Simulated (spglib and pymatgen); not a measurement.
**TmMn₆(GaSn₂)₂: a form to analyse**

Space group P6/mmm (No. 191); a = b = 5.360 Å, c = 8.780 Å, α = β = 90.00°, γ = 120.00°

| atom | site | symmetry | x | y | z |
|---|---|---|---|---|---|
| Tm | 1a | 6/mmm | 0.0000 | 0.0000 | 0.0000 |
| Mn | 6i | 2mm | 0.5000 | 0.5000 | 0.2355 |
| Ga | 2c | -6m2 | 0.3333 | 0.6667 | 0.0000 |
| Sn | 2e | 6mm | 0.0000 | 0.0000 | 0.3315 |
| Sn | 2d | -6m2 | 0.3333 | 0.6667 | 0.5000 |

### Question
List the spots of the zero-order Laue zone for the beam along [011].

### Answer
one of each Friedel pair, out to 0.86 1/Å (kinematic intensities, thin crystal, no double diffraction; above 0.5 % of the strongest):

```tsv
hkl	g (1/Å)	d (Å)	I (%)
1 -1 1	0.244	4.103	1.2
0 1 -1	0.244	4.103	1.2
2 -1 1	0.390	2.563	2.4
1 1 -1	0.390	2.563	2.4
200	0.431	2.321	100
1 -2 2	0.437	2.287	75
2 -2 2	0.487	2.052	80
0 2 -2	0.487	2.052	80
300	0.646	1.547	48
2 -3 3	0.665	1.505	25
1 -3 3	0.665	1.505	25
3 -3 3	0.731	1.368	11
0 3 -3	0.731	1.368	11
4 -3 3	0.849	1.178	15
1 3 -3	0.849	1.178	15
400	0.862	1.160	25
```

The structure is the DFT-relaxed one (GGA, GGA+U or r2SCAN) of Materials Project entry mp-6072. By spglib and pymatgen, symprec 0.01 Å.
